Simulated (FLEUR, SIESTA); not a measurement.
A FLEUR input for a self-consistent single point of ScAu2 (P1, 3 atoms in the cell) (DFT, LDA (Perdew-Zunger), all-electron FLAPW (FLEUR), scalar-relativistic valence):

Input of the input generator:

```
ScAu2
&input film=f /
-0.3506548142 0.3506548142 0.8683791813
0.3506548142 -0.3506548142 0.8683791813
0.3506548142 0.3506548142 -0.8683791813
9.5500591502
1.0 1.0 1.0

3
21 0.0028260000 0.0043370000 0.0055050000
79 0.6575800000 0.6612130000 -0.0009030000
79 0.3395930000 0.3344500000 -0.0046020000

&comp jspins=1 /
&exco xctyp='pz' /
&kpt div1=6 div2=6 div3=7 gamma=t /
&end /
```

```xml
<?xml version="1.0" encoding="UTF-8" standalone="no"?>
<fleurInput fleurInputVersion="0.39">
   <comment>
      ScAu2                                                                                               
   </comment>
   <calculationSetup>
      <cutoffs Kmax="4.1" Gmax="16.4" GmaxXC="16.4" numbands="0"/>
      <scfLoop itmax="60" minDistance="0.00001" maxIterBroyd="15" imix="Anderson" alpha="0.05" precondParam="0.0" spinf="2.0"/>
      <coreElectrons ctail="T" frcor="F" kcrel="0" coretail_lmax="0"/>
      <xcFunctional name="pz" relativisticCorrections="F"/>
      <magnetism jspins="1"/>
      <soc l_soc="F" theta="0.0" phi="0.0" spav="F"/>
      <expertModes spex="0" secvar="F"/>
      <geometryOptimization l_f="T" forcealpha="1.0" forcemix="BFGS" epsdisp="0.00001" epsforce="0.00001"/>
      <ldaU l_linMix="F" mixParam="0.05" spinf="1.0"/>
   </calculationSetup>
   <cell>
      <bzIntegration valenceElectrons="45.0" mode="hist" fermiSmearingEnergy="0.00367493">
         <kPointListSelection listName="default-1"/>
         <!-- k-points included here -->
         <xi:include xmlns:xi="http://www.w3.org/2001/XInclude" href="kpts.xml"> </xi:include>
      </bzIntegration>
      <!-- symmetry operations included here -->
      <xi:include xmlns:xi="http://www.w3.org/2001/XInclude" href="sym.xml"> </xi:include>
      <bulkLattice scale="1.0">
         <bravaisMatrix>
            <row-1>   -3.3487742169123904     3.3487742169123904     8.2930725462172497</row-1>
            <row-2>    3.3487742169123904    -3.3487742169123904     8.2930725462172497</row-2>
            <row-3>    3.3487742169123904     3.3487742169123904    -8.2930725462172497</row-3>
         </bravaisMatrix>
      </bulkLattice>
   </cell>
   <atomSpecies>
      <species name="Scandium (Sc)" element="Sc" atomicNumber="21">
         <mtSphere radius="2.56" gridPoints="883" logIncrement="0.014"/>
         <atomicCutoffs lmax="10" lnonsphr="8"/>
         <electronConfig flipSpins="F">
            <coreConfig>(1s1/2) (2s1/2) (2p1/2) (2p3/2)</coreConfig>
            <valenceConfig>(3s1/2) (3p1/2) (3p3/2) (4s1/2) (3d3/2) (3d5/2)</valenceConfig>
            <stateOccupation state="(3d3/2)" spinUp="0.2" spinDown="0.2"/>
            <stateOccupation state="(3d5/2)" spinUp="0.3" spinDown="0.3"/>
         </electronConfig>
         <energyParameters s="4" p="4" d="3" f="4"/>
         <lo type="SCLO" l="0" n="3" eDeriv="0"/>
         <lo type="SCLO" l="1" n="3" eDeriv="0"/>
      </species>
      <species name="Gold (Au)" element="Au" atomicNumber="79">
         <mtSphere radius="2.48" gridPoints="857" logIncrement="0.016"/>
         <atomicCutoffs lmax="10" lnonsphr="8"/>
         <electronConfig flipSpins="F">
            <coreConfig>(1s1/2) (2s1/2) (2p1/2) (2p3/2) (3s1/2) (3p1/2) (3p3/2) (4s1/2) (3d3/2) (3d5/2) (4p1/2) (4p3/2) (5s1/2) (4d3/2) (4d5/2) (4f5/2) (4f7/2)</coreConfig>
            <valenceConfig>(5p1/2) (5p3/2) (6s1/2) (5d3/2) (5d5/2)</valenceConfig>
            <stateOccupation state="(6s1/2)" spinUp="0.5" spinDown="0.5"/>
         </electronConfig>
         <energyParameters s="6" p="6" d="5" f="5"/>
         <lo type="SCLO" l="1" n="5" eDeriv="0"/>
      </species>
   </atomSpecies>
   <atomGroups>
      <atomGroup species="Scandium (Sc)">
         <relPos label="                   1">.0028260000 .0043370000 .0055050000</relPos>
         <force calculate="T" relaxXYZ="TTT"/>
      </atomGroup>
      <atomGroup species="Gold (Au)">
         <relPos label="                   2">-.3424200000 -.3387870000 -.0009030000</relPos>
         <force calculate="T" relaxXYZ="TTT"/>
      </atomGroup>
      <atomGroup species="Gold (Au)">
         <relPos label="                   3">.3395930000 .3344500000 -.0046020000</relPos>
         <force calculate="T" relaxXYZ="TTT"/>
      </atomGroup>
   </atomGroups>
   <output dos="F" band="F" slice="F">
      <checks vchk="F" cdinf="F"/>
      <bandDOS minEnergy="-.5*Htr" maxEnergy="0.5*Htr" sigma="0.015" storeEVData="T"/>
      <vacuumDOS vacdos="F" integ="F" star="F" nstars="0" locx1="0.0" locy1="0.0" locx2="0.0" locy2="0.0" nstm="0" tworkf="0.0"/>
      <unfoldingBand unfoldBand="F" supercellX="1" supercellY="1" supercellZ="1"/>
      <plotting iplot="0" polar="F">
         <plot TwoD="T" vec1="  1.0  0.0  0.0" vec2="  0.0  1.0  0.0" vec3="  0.0  0.0  1.0" zero="  0.0  0.0  0.0" file="plot"/>
      </plotting>
      <chargeDensitySlicing numkpt="0" minEigenval="0.0" maxEigenval="0.0" nnne="0" pallst="F"/>
      <specialOutput eonly="F"/>
      <magneticCircularDichroism mcd="F" energyLo="-10.0" energyUp="0.0"/>
   </output>
  <!-- We include the file relax.xml here to enable relaxations (see documentation) -->
  <xi:include xmlns:xi="http://www.w3.org/2001/XInclude" href="relax.xml"> <xi:fallback/> </xi:include>
</fleurInput>
```

Q: Translate this input to SIESTA.

A: This is the input that was run; spellings and numerical settings could be chosen otherwise.

```
# files in the folder: Sc.psml Au.psml (PseudoDojo LDA standard)
SystemName  ScAu2
SystemLabel scau2

NumberOfAtoms                3
NumberOfSpecies              2
%block ChemicalSpeciesLabel
  1 21 Sc
  2 79 Au
%endblock ChemicalSpeciesLabel
LatticeConstant              1.0 Bohr
%block LatticeVectors
    -3.348774217    3.348774217    8.293072547
     3.348774217   -3.348774217    8.293072547
     3.348774217    3.348774217   -8.293072547
%endblock LatticeVectors
AtomicCoordinatesFormat      ScaledCartesian
%block AtomicCoordinatesAndAtomicSpecies
     0.023495000    0.013375004    0.013749914  1
     0.009142154   -0.015190040   10.944334667  2
    -0.032633805    0.001811687    5.628052218  2
%endblock AtomicCoordinatesAndAtomicSpecies

XC.functional                LDA
XC.authors                   PW92
PAO.BasisSize                DZP
PAO.EnergyShift              0.01 Ry
MeshCutoff                   400 Ry
%block kgrid.MonkhorstPack
    6   0   0  0.0
    0   6   0  0.0
    0   0   7  0.0
%endblock kgrid.MonkhorstPack
OccupationFunction           FD
ElectronicTemperature        1160.45 K

MaxSCFIterations             150
SCF.Mixer.Method             Pulay
SCF.Mixer.Weight             0.25
SCF.Mixer.History            6
SCF.DM.Tolerance             1.0E-05
Diag.ParallelOverK           true
WriteForces                  true
```

Basis settings and potentials, where a program has them, do not carry over. This input uses DFT, LDA PW92, numerical atomic orbitals DZP, PseudoDojo LDA standard norm-conserving potentials (rewritten from UPF to PSML). LDA parametrisations can differ slightly between programs.

The starting cell comes from a database of computed structures (which also holds hypothetical and non-ambient phases and stackings), without a prior relaxation at this level. Its atoms were displaced at random from the sites of space group no. 139.
